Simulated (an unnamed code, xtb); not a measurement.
Breaking the O3–H4 bond in BH3OSe (SMILES OB[SeH]) (multiplicity 1 held, fragments rigid). Energies count from the point at 0.963 Å.
Geometry at that point (charge 0, multiplicity 1):
```xyz
6

B     -0.6377     0.6443    -0.8627
H     -1.3256     0.1746    -1.7107
O     -0.5168     1.9878    -0.8030
H      0.0495     2.3262    -0.1015
Se     0.2254    -0.6459     0.3345
H      0.9366     0.3349     1.1763
```

Restricted levels (R-, RO-) in cc, def2 and unpolarised 6-31G sets keep to the state of the molecule at rest. U- levels take the lowest unrestricted solution at each point, which mixes spins at long bonds. Active spaces are followed from a long bond inwards. Levels need not reach the same state.

Correlated levels freeze the cores. Filled d and f shells under p-block atoms count as core.

Programs: unnamed code (Gaussian orbitals); xtb for the GFN methods. Values without a source in brackets are computed. The GFN methods have no spin term and hold the electronic entropy of 300 K.

Energies in kJ/mol.

| R (Å) | GFN2-xTB | R-MP2/cc-pVDZ | U-MP2/cc-pVDZ | FIC-MRCISD+Q on CASSCF(4,3)/cc-pVDZ |
|---|---|---|---|---|
| 0.770 | 136 | 158 | 158 | [?] |
| 0.867 | 24 | 32 | 32 | [?] |
| 0.963 | 0 | 0 | 0 | 0 |
| 1.059 | 17 | 18 | 18 | 18 |
| 1.156 | 51 | 61 | 61 | 60 |
| 1.300 | 115 | 142 | 142 | 140 |
| 1.444 | 181 | 226 | 280 | 220 |
| 1.685 | 278 | 346 | 418 | 325 |
| 1.926 | 351 | 433 | 454 | [?] |
| 2.215 | 411 | 497 | 464 | 424 |
| 2.600 | 457 | 534 | 466 | 439 |
| 3.082 | 485 | 530 | 465 | 443 |

Problem. Complete the blanks.

Solution. 
- 0.770, FIC-MRCISD+Q on CASSCF(4,3)/cc-pVDZ: 157
- 0.867, FIC-MRCISD+Q on CASSCF(4,3)/cc-pVDZ: 31
- 1.926, FIC-MRCISD+Q on CASSCF(4,3)/cc-pVDZ: 388

Doubts at one or more of the structures used: a restricted determinant that unrestricted orbitals would lower (R-MP2/cc-pVDZ); a spin-contaminated determinant (U-MP2/cc-pVDZ); active orbitals that take no part (FIC-MRCISD+Q on CASSCF(4,3)/cc-pVDZ).

The unnamed code is a first-principles code.
